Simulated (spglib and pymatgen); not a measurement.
Simulated powder pattern, Fe Kα, λ = 1.93735 Å (kinematic, ideal powder, no thermal factors, no anomalous dispersion; the 14 strongest lines at most, above 1 %, up to 2θ = 90°):

```tsv
2θ (°)	I/Imax (%)
25.08	24
28.10	25
29.27	22
32.14	18
36.72	35
44.99	100
45.93	34
46.87	31
51.48	25
54.29	32
55.68	14
58.10	16
74.27	14
78.09	16
```

Task: To which candidate does the pattern belong?
A) ErSiNi3, I4mm (No. 107), a = b = 3.7838 Å, c = 10.0818 Å, α = β = γ = 90.00°
B) Er5(Si5Ir2)2, P4/mbm (No. 127), a = b = 12.6171 Å, c = 4.2460 Å, α = β = γ = 90.00°
C) Er4SiNi3, Pmm2 (No. 25), a = 3.8794 Å, b = 4.0167 Å, c = 10.3001 Å, α = β = γ = 90.00°

Result: B, Er5(Si5Ir2)2, P4/mbm (No. 127), a = b = 12.6171 Å, c = 4.2460 Å, α = β = γ = 90.00°

Other candidates: ErSiNi3, DFT-relaxed, Materials Project mp-1225459; Er4SiNi3, DFT-relaxed, Materials Project mp-1225662.

Structure: Materials Project mp-1195957, relaxed with DFT. (spglib and pymatgen; tolerance 0.01 Å.)
